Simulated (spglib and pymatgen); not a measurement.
**KGd(WO4)2: one structure**

```cif
data_Gd4K4O32W8
_chemical_formula_sum 'K4 Gd4 W8 O32'
_space_group_name_H-M_alt 'C2/c'
_space_group_IT_number 15
_space_group_name_Hall '-C 2yc'
_cell_length_a 8.53640
_cell_length_b 10.30129
_cell_length_c 7.60030
_cell_angle_alpha 90.000
_cell_angle_beta 90.200
_cell_angle_gamma 90.000
loop_
_atom_site_label
_atom_site_type_symbol
_atom_site_symmetry_multiplicity
_atom_site_Wyckoff_symbol
_atom_site_fract_x
_atom_site_fract_y
_atom_site_fract_z
_atom_site_occupancy
K1 K 4 e 0.00000 0.68165 0.25000 1
Gd1 Gd 4 e 0.00000 0.25413 0.25000 1
W1 W 8 f 0.30780 0.49909 0.00229 1
O1 O 8 f 0.17998 0.06452 0.24873 1
O2 O 8 f 0.16816 0.37623 0.43365 1
O3 O 8 f 0.00211 0.12017 0.52245 1
O4 O 8 f 0.17712 0.36875 0.07262 1
```

Problem. With the formal charges K +1, Gd +3, W +6, O -2, give the electrostatic site potentials and the Ewald energy per formula unit.

Solution. Ewald energy -612.50 eV per KGd(WO4)2 (-59097 kJ/mol). Potentials: K (4e) -13.78 V, Gd (4e) -32.36 V, W (8f) -58.26 V, O (8f at 0.180, 0.065, 0.249) 29.46 V, O (8f at 0.168, 0.376, 0.434) 23.16 V, O (8f at 0.002, 0.120, 0.522) 28.07 V, O (8f at 0.177, 0.369, 0.073) 23.06 V (zero of potential: the cell average). This is the point-charge term alone, without repulsion, polarisation or covalency.

Structure: Materials Project mp-553938, relaxed with DFT. By spglib and pymatgen, symprec 0.01 Å.
